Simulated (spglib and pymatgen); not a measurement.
```
CELL_PARAMETERS angstrom
      0.00000     5.74369     5.74369
      5.74369     0.00000     5.74369
      5.74369     5.74369     0.00000
ATOMIC_POSITIONS crystal
  Cs 0.75000 0.75000 0.75000
  Cs 0.25000 0.25000 0.25000
  Rb 0.50000 0.50000 0.50000
  Tm 0.00000 0.00000 0.00000
  Cl 0.77328 0.22672 0.22672
  Cl 0.22672 0.77328 0.77328
  Cl 0.22672 0.77328 0.22672
  Cl 0.77328 0.22672 0.77328
  Cl 0.22672 0.22672 0.77328
  Cl 0.77328 0.77328 0.22672
```

Problem. Compute the reciprocal basis b1, b2, b3 (a_i·b_j = 2π δ_ij).

Solution. rows in 1/Å:
```
-0.5470   0.5470   0.5470
 0.5470  -0.5470   0.5470
 0.5470   0.5470  -0.5470
```

Zone volume 0.6545 Å⁻³.

Problem. Reduce the Γ-centred 4×4×4 Monkhorst–Pack mesh by symmetry and time reversal: how many points are left?

Solution. 8 of 64.

The structure is the DFT-relaxed one (GGA, GGA+U or r2SCAN) of Materials Project entry mp-1111479. By spglib and pymatgen, symprec 0.01 Å.
